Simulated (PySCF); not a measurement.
Gas-phase reaction: 3 GeCl4 + 3 GeH2 = Ge2H6 + 4 GeCl3

Computed with PySCF and rigid-rotor harmonic-oscillator thermochemistry at 1 bar. † marks an energy on the PBE0/def2-TZVP geometry and frequencies; other levels use their own. MP2 and CCSD(T) freeze the core. Open shells (unrestricted): GeCl3 (multiplicity 2); the rest are closed-shell singlets. Ge: all electrons, no relativistic terms. GeH2, GeCl3: computed as isolated molecules; such fragments, hydroxides, amides, oligomers or adducts are transient or little studied in the gas. MP2 isn't extrapolated to the basis-set limit. CCSD(T) isn't extrapolated to the basis-set limit.

```
level               ΔH°(298 K), kJ
------------------  --------------
BLYP/def2-TZVP†               -133
CCSD(T)/def2-SVP†              -31
MP2/def2-TZVPP†                -81
PBE/def2-SVP                     ?
PBE/def2-TZVP†                   ?
PBE0/def2-QZVP†                  ?
PBE0/def2-SVP†                -131
PBE0/def2-TZVP                -139
LDA/def2-TZVP†                -178
ωB97M-V/def2-TZVP†             -67
ωB97X-V/def2-TZVP†               ?
```

Q: Some entries are withheld; supply them.

A: 
- PBE/def2-SVP, ΔH°(298 K), kJ: -157
- PBE/def2-TZVP†, ΔH°(298 K), kJ: -161
- PBE0/def2-QZVP†, ΔH°(298 K), kJ: -142
- ωB97X-V/def2-TZVP†, ΔH°(298 K), kJ: -73
